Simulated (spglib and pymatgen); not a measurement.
## PtF6: a form to analyse

Given:

```cif
data_F24Pt4
_chemical_formula_sum 'Pt4 F24'
_space_group_name_H-M_alt 'P 1'
_space_group_IT_number 1
_cell_length_a 9.07529
_cell_length_b 8.42276
_cell_length_c 4.84435
_cell_angle_alpha 90.000
_cell_angle_beta 90.000
_cell_angle_gamma 90.000
loop_
_space_group_symop_operation_xyz
  'x, y, z'
loop_
_atom_site_label
_atom_site_type_symbol
_atom_site_fract_x
_atom_site_fract_y
_atom_site_fract_z
_atom_site_occupancy
Pt1 Pt 0.87391 0.75000 0.91334 1
Pt2 Pt 0.12609 0.25000 0.08666 1
Pt3 Pt 0.62609 0.25000 0.41334 1
Pt4 Pt 0.37391 0.75000 0.58666 1
F1 F 0.99306 0.75000 0.22930 1
F2 F 0.00694 0.25000 0.77070 1
F3 F 0.50694 0.25000 0.72930 1
F4 F 0.49306 0.75000 0.27070 1
F5 F 0.75483 0.75000 0.59672 1
F6 F 0.24517 0.25000 0.40328 1
F7 F 0.74517 0.25000 0.09672 1
F8 F 0.25483 0.75000 0.90328 1
F9 F 0.99283 0.90780 0.75728 1
F10 F 0.00717 0.09220 0.24272 1
F11 F 0.50717 0.09220 0.25728 1
F12 F 0.49283 0.90780 0.74272 1
F13 F 0.49283 0.59220 0.74272 1
F14 F 0.50717 0.40780 0.25728 1
F15 F 0.00717 0.40780 0.24272 1
F16 F 0.99283 0.59220 0.75728 1
F17 F 0.75417 0.90733 0.06773 1
F18 F 0.24583 0.09267 0.93227 1
F19 F 0.74583 0.09267 0.56773 1
F20 F 0.25417 0.90733 0.43227 1
F21 F 0.25417 0.59267 0.43227 1
F22 F 0.74583 0.40733 0.56773 1
F23 F 0.24583 0.40733 0.93227 1
F24 F 0.75417 0.59267 0.06773 1
```

### Question
Reduce this cell to its standard setting and name the space group.

### Answer
Orthorhombic, point group mmm, Pearson symbol oP28; the primitive cell holds 28 atoms. Sites, in one of the equivalent choices of origin:

Space group Pnma (No. 62); a = 9.0753 Å, b = 8.4228 Å, c = 4.8444 Å, α = β = γ = 90.00°

```json
[
 {"atom": "Pt", "site": "4c", "symmetry": ".m.", "x": "0.1261", "y": "0.2500", "z": "0.0867"},
 {"atom": "F", "site": "4c", "symmetry": ".m.", "x": "0.0069", "y": "0.2500", "z": "0.7707"},
 {"atom": "F", "site": "4c", "symmetry": ".m.", "x": "0.2452", "y": "0.2500", "z": "0.4033"},
 {"atom": "F", "site": "8d", "symmetry": "1", "x": "0.0072", "y": "0.0922", "z": "0.2427"},
 {"atom": "F", "site": "8d", "symmetry": "1", "x": "0.2458", "y": "0.0927", "z": "0.9323"}
]
```

Structure: Materials Project mp-505319, relaxed with DFT. (spglib and pymatgen; tolerance 0.01 Å.)
